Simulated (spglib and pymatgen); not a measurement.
Input:

```
CELL_PARAMETERS angstrom
     10.78929     0.00000     0.00000
      0.00000     6.31822     0.00000
      0.00000     0.00000     5.01353
ATOMIC_POSITIONS crystal
  Li 0.16210 0.49820 0.25740
  Li 0.83790 0.50180 0.75740
  Li 0.33790 0.99820 0.75740
  Li 0.66210 0.00180 0.25740
  Li 0.42210 0.24260 0.25670
  Li 0.57790 0.75740 0.75670
  Li 0.07790 0.74260 0.75670
  Li 0.92210 0.25740 0.25670
  Co 0.33570 0.49150 0.76040
  Co 0.66430 0.50850 0.26040
  Co 0.16430 0.99150 0.26040
  Co 0.83570 0.00850 0.76040
  Si 0.41310 0.74790 0.26380
  Si 0.58690 0.25210 0.76380
  Si 0.08690 0.24790 0.76380
  Si 0.91310 0.75210 0.26380
  O  0.40970 0.74600 0.59360
  O  0.59030 0.25400 0.09360
  O  0.09030 0.24600 0.09360
  O  0.90970 0.75400 0.59360
  O  0.55830 0.75350 0.15750
  O  0.44170 0.24650 0.65750
  O  0.94170 0.25350 0.65750
  O  0.05830 0.74650 0.15750
  O  0.34160 0.53080 0.15770
  O  0.65840 0.46920 0.65770
  O  0.15840 0.03080 0.65770
  O  0.84160 0.96920 0.15770
  O  0.34140 0.96330 0.15560
  O  0.65860 0.03670 0.65560
  O  0.15860 0.46330 0.65560
  O  0.84140 0.53670 0.15560
```

Task: Determine the space group and list the independent atoms.

Result: Orthorhombic, point group mm2, Pearson symbol oP32; the primitive cell holds 32 atoms. Sites, in one of the equivalent choices of origin:

Space group Pna2₁ (No. 33); a = 10.7893 Å, b = 6.3182 Å, c = 5.0135 Å, α = β = γ = 90.00°

| atom | site | symmetry | x | y | z |
|---|---|---|---|---|---|
| Li | 4a | 1 | 0.1621 | 0.4982 | 0.2574 |
| Li | 4a | 1 | 0.4221 | 0.2426 | 0.2567 |
| Co | 4a | 1 | 0.1643 | 0.9915 | 0.2604 |
| Si | 4a | 1 | 0.0869 | 0.2479 | 0.7638 |
| O | 4a | 1 | 0.0903 | 0.2460 | 0.0936 |
| O | 4a | 1 | 0.0583 | 0.7465 | 0.1575 |
| O | 4a | 1 | 0.1584 | 0.0308 | 0.6577 |
| O | 4a | 1 | 0.1586 | 0.4633 | 0.6556 |

The structure is the DFT-relaxed one (GGA, GGA+U or r2SCAN) of Materials Project entry mp-561743. By spglib and pymatgen, symprec 0.01 Å.
